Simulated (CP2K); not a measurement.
CP2K 2026.2, DFT, PBE, Gaussian and plane waves, DZVP-MOLOPT bases, GTH-PBE potentials: CsH, supercell, atoms displaced (from the phase in space group 225, mp-1057286), 2 atoms. Basis and mesh were picked for this test and aren't claimed converged.

```json
{
  "cell": "4.51, 4.51, 4.51 Å; 60, 60, 60°",
  "distance_to_the_nearest_atom": "3.11 to 3.11 Å",
  "task": "scf",
  "basis": "H=DZVP-MOLOPT-SR-GTH-q1 Cs=DZVP-MOLOPT-SR-GTH-q9",
  "GLOBAL/RUN_TYPE": "ENERGY_FORCE",
  "GLOBAL/PRINT_LEVEL": "LOW",
  "QS/METHOD": "GPW",
  "QS/EPS_DEFAULT": "1e-12",
  "MGRID/CUTOFF": "400 Ry",
  "MGRID/REL_CUTOFF": "50 Ry",
  "SCF/SCF_GUESS": "ATOMIC",
  "SCF/EPS_SCF": "1e-06",
  "SCF/MAX_SCF": "150",
  "SCF/DIAGONALIZATION/ALGORITHM": "STANDARD",
  "SCF/ADDED_MOS": "6",
  "SCF/SMEAR/METHOD": "FERMI_DIRAC",
  "SCF/SMEAR/ELECTRONIC_TEMPERATURE": "[K] 300",
  "KPOINTS/SCHEME": "MONKHORST-PACK 6 6 6",
  "KPOINTS/GAMMA_CENTERED": "T",
  "GLOBAL/PREFERRED_DIAG_LIBRARY": "ELPA (default)",
  "MGRID/NGRIDS": "4 (default)",
  "basis_functions": "19"
}
```

Settings of this run: SCF/MIXING/METHOD = BROYDEN_MIXING, SCF/MIXING/ALPHA = 0.4, SCF/MIXING/NBUFFER = 8, SCF/MIXING/BETA = 2.5; 2 ranks.

```
step       method  convergence  change of energy (Ha)
----  -----------  -----------  ---------------------
1     NoMix/Diag.   1.01634493              -2.07E+01
2     Broy./Diag.   0.00546717              -8.21E-02
3     Broy./Diag.   0.07299058               6.88E-02
4     Broy./Diag.   0.01344414              -1.17E-02
5     Broy./Diag.   0.02592513              -4.80E-03
6     Broy./Diag.   0.00414164               5.36E-03
7     Broy./Diag.   0.00148750               3.41E-03
8     Broy./Diag.   0.00137429               4.41E-03
9     Broy./Diag.   0.00052887               1.88E-03
10    Broy./Diag.   0.00100851               2.16E-03
11    Broy./Diag.   0.00031595               8.01E-04
12    Broy./Diag.   0.00012841               2.87E-04
13    Broy./Diag.   0.00015964               2.01E-04
14    Broy./Diag.   0.00004593               9.31E-05
15    Broy./Diag.   0.00006742               5.69E-05
16    Broy./Diag.   0.00001402               2.67E-05
17    Broy./Diag.   0.00000776               2.40E-06
18    Broy./Diag.   0.00001029               4.01E-06
19    Broy./Diag.   0.00000162               1.73E-06
20    Broy./Diag.   0.00000068              -3.85E-07
```

It converged after 20 SCF steps.

Q: Which change of one setting makes this cycle converge in far fewer steps?

A: One answer among several that fit: SCF/MIXING/BETA = 0.25 (9 SCF steps) or SCF/MIXING/BETA = 0.5 (default) (11 SCF steps), all else kept. The other changes of this size gave: SCF/MIXING/BETA = 1 (12); SCF/MIXING/BETA = 1.5 (14). The first change moves the result by: energy under 0.001 meV/atom, forces (largest component) under 0.001 meV/Å. Counts are of single runs.
